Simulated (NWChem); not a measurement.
```tsv
	SMILES	formula	geometry optimised at
A	FC(F)C(F)F	C2H2F4	PBE0/def2-SVP
B	[AlH2][Br]	AlH2Br	PBE0/def2-SVP
C	C#C[C@@H](F)[SiH3]	C3H5FSi	PBE-D3(BJ)/def2-SVP
D	FC(F)(C)Cl	C2H3ClF2	PBE-D3(BJ)/def2-SVP
```

Rank by dipole moment, lowest first, as NWChem gives it at MN15-L/6-31G*. Flexible species stand in one conformer each, which need not be the lowest.

A (0.00 D), B (1.28 D), C (1.62 D), D (2.22 D)
